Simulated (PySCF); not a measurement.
Gas-phase reaction: SnH₂F₂ + SnF₄ → 2 SnF₃ + H₂

Energies from PySCF, thermal terms from the rigid-rotor harmonic-oscillator model, ideal gas at 1 bar. † marks an energy on the PBE0/def2-TZVP geometry and frequencies. MP2 and CCSD(T) freeze the core. Open shells (unrestricted): SnF₃ (multiplicity 2); the rest are closed-shell singlets. B3LYP is the form with VWN-RPA correlation. Sn: scalar-relativistic def2 core potential, no spin-orbit coupling. SnH₂F₂, SnF₃: computed as isolated molecules; such fragments, hydroxides, amides, oligomers or adducts are transient or little studied in the gas. MP2 isn't extrapolated to the basis-set limit. CCSD(T) isn't extrapolated to the basis-set limit.

```tsv
level	ΔH°(298 K), kJ
B3LYP/def2-TZVP†	(withheld)
CCSD(T)/def2-TZVPP†	168
HF/def2-TZVP†	123
M06-2X/def2-TZVP†	127
MP2/def2-SVP†	(withheld)
MP2/def2-TZVPP†	164
PBE0/def2-QZVP†	136
PBE0/def2-SVP†	(withheld)
r2SCAN/def2-TZVP†	(withheld)
LDA/def2-TZVP†	151
ωB97X-V/def2-TZVP†	160
```

Q: Complete the blanks.

A: 
- B3LYP/def2-TZVP†, ΔH°(298 K), kJ: 113
- MP2/def2-SVP†, ΔH°(298 K), kJ: 165
- PBE0/def2-SVP†, ΔH°(298 K), kJ: 137
- r2SCAN/def2-TZVP†, ΔH°(298 K), kJ: 118
